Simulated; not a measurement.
Isomers of H4Si2. Gas-phase values, no solvent. Strings in code marks are SMILES.

Quantity: electronic energy of isomers of H4Si2 relative to `[SiH2]=[SiH2]`, in kJ/mol.

Case: `[SiH][SiH3]`. Geometry of `[SiH][SiH3]` (neutral, multiplicity 1, Å):

```xyz
6

Si     1.6720    -0.5845     0.6635
Si    -0.5808     0.0131     0.1027
H      2.1302     0.1374    -0.5983
H     -0.7069     1.4855    -0.0749
H     -0.9211    -0.6371    -1.1943
H     -1.5933    -0.4143     1.1013
```

Problem. What electronic energy of isomers of H4Si2 relative to `[SiH2]=[SiH2]` does PBE/cc-pVTZ // B3LYP-D3(BJ)/def2-TZVP give?

Solution. 39.45 kJ/mol.
